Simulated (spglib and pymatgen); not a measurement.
The cell below is in an arbitrary setting: basis, origin, orientation and order of atoms are not standard.

```cif
data_Gd2Ni4Sb4
_chemical_formula_sum 'Gd2 Ni4 Sb4'
_space_group_name_H-M_alt 'P 1'
_space_group_IT_number 1
_cell_length_a 6.15846
_cell_length_b 4.32801
_cell_length_c 16.32218
_cell_angle_alpha 97.619
_cell_angle_beta 148.473
_cell_angle_gamma 69.428
loop_
_space_group_symop_operation_xyz
  'x, y, z'
loop_
_atom_site_label
_atom_site_type_symbol
_atom_site_fract_x
_atom_site_fract_y
_atom_site_fract_z
_atom_site_occupancy
Gd1 Gd 0.96422 0.16953 0.20199 1
Gd2 Gd 0.46422 0.66953 0.70199 1
Ni1 Ni 0.33922 0.29453 0.82699 1
Ni2 Ni 0.58922 0.04453 0.57699 1
Ni3 Ni 0.83922 0.79453 0.32699 1
Ni4 Ni 0.08922 0.54453 0.07699 1
Sb1 Sb 0.64719 0.48656 0.51902 1
Sb2 Sb 0.78126 0.35249 0.38495 1
Sb3 Sb 0.28126 0.85249 0.88495 1
Sb4 Sb 0.14719 0.98656 0.01902 1
```

Q: What is the symmetry of this crystal? Give space group, standard cell and sites.

A: Tetragonal, point group 4/mmm, Pearson symbol tI10; the primitive cell holds 5 atoms. Sites, in one of the equivalent choices of origin:

Space group I4/mmm (No. 139); a = 4.328 Å, b = 4.328 Å, c = 10.688 Å, α = 90.00°, β = 90.00°, γ = 90.00°

```json
[
 {"atom": "Gd", "site": "2a", "symmetry": "4/mmm", "x": "0.0000", "y": "0.0000", "z": "0.0000"},
 {"atom": "Ni", "site": "4d", "symmetry": "-4m2", "x": "0.0000", "y": "0.5000", "z": "0.2500"},
 {"atom": "Sb", "site": "4e", "symmetry": "4mm", "x": "0.0000", "y": "0.0000", "z": "0.3659"}
]
```

Coordinates from mp-569296 of the Materials Project (computed, not measured). Analysis: spglib and pymatgen, 0.01 Å.
